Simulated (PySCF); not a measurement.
Gas-phase reaction: CCl2 + CCl4 → 2 CCl3

Computed with PySCF (xtb for GFN2) and rigid-rotor harmonic-oscillator thermochemistry at 1 bar. 'Table' is the NASA 1993 thermochemical table (part measured, part estimated). † marks an energy on the PBE0/def2-TZVP geometry and frequencies; other levels use their own. MP2 and CCSD(T) freeze the core. 6-31G* has spherical d functions here. Open shells (unrestricted): CCl3 (multiplicity 2); the rest are closed-shell singlets. GFN2 has no spin-polarisation term. B3LYP is the form with VWN-RPA correlation. For this reaction the table lies outside the span of B3LYP, CCSD(T), M06-2X, MP2, PBE0, r2SCAN, ωB97M-V, ωB97X-V in their largest bases here; which side is off was not settled. MP2 isn't extrapolated to the basis-set limit. CCSD(T) isn't extrapolated to the basis-set limit. The table's entry may be an old estimate for CCl2, CCl3 (not checked at source). Warning, large T1 diagnostic: CCl2 (CCSD(T)/def2-TZVPP†).

```json
[
 {"level": "table", "ΔH°(298 K), kJ": "16.3"},
 {"level": "B3LYP/6-31G*", "ΔH°(298 K), kJ": "-23.9"},
 {"level": "B3LYP/def2-TZVP†", "ΔH°(298 K), kJ": "[?]"},
 {"level": "CCSD(T)/def2-TZVPP†", "ΔH°(298 K), kJ": "9.7"},
 {"level": "GFN2-xTB", "ΔH°(298 K), kJ": "47.4"},
 {"level": "HF/6-31G*", "ΔH°(298 K), kJ": "-101.2"},
 {"level": "HF/def2-TZVP†", "ΔH°(298 K), kJ": "[?]"},
 {"level": "MP2/def2-TZVPP†", "ΔH°(298 K), kJ": "11.9"},
 {"level": "PBE/def2-TZVP†", "ΔH°(298 K), kJ": "[?]"},
 {"level": "PBE0/def2-SVP†", "ΔH°(298 K), kJ": "-37.4"},
 {"level": "PBE0/def2-TZVP", "ΔH°(298 K), kJ": "[?]"},
 {"level": "ωB97M-V/def2-TZVP†", "ΔH°(298 K), kJ": "8.1"}
]
```

Task: Complete the blanks.

Result: 
- B3LYP/def2-TZVP†, ΔH°(298 K), kJ: -20.8
- HF/def2-TZVP†, ΔH°(298 K), kJ: -88.7
- PBE/def2-TZVP†, ΔH°(298 K), kJ: -16.3
- PBE0/def2-TZVP, ΔH°(298 K), kJ: -34.5
